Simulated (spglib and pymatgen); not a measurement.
```yaml
crystal:
  lattice:
    - [-2.27527, 3.61919, 3.75392]
    - [2.27527, -3.61919, 3.75392]
    - [2.27527, 3.61919, -3.75392]
  atoms:
    - { symbol: Yb, position: [0.70054, 0.45054, 0.25000] }
    - { symbol: Yb, position: [0.29946, 0.54946, 0.75000] }
    - { symbol: Zn, position: [0.72422, 0.16418, 0.56004] }
    - { symbol: Zn, position: [0.27578, 0.83582, 0.43996] }
    - { symbol: Zn, position: [0.10414, 0.16418, 0.93996] }
    - { symbol: Zn, position: [0.89586, 0.83582, 0.06004] }
```

Task: Compute the reciprocal basis b1, b2, b3 (a_i·b_j = 2π δ_ij).

Result: rows in 1/Å:
```
0.0000  0.8680  0.8369
1.3808  0.0000  0.8369
1.3808  0.8680  0.0000
```

Zone volume 2.006 Å⁻³.

Task: How many irreducible k-points remain of a Γ-centred 6×6×6 mesh, with time reversal?

Result: 46 of 216.

Structure: Materials Project mp-657, relaxed with DFT. By spglib and pymatgen, symprec 0.01 Å.
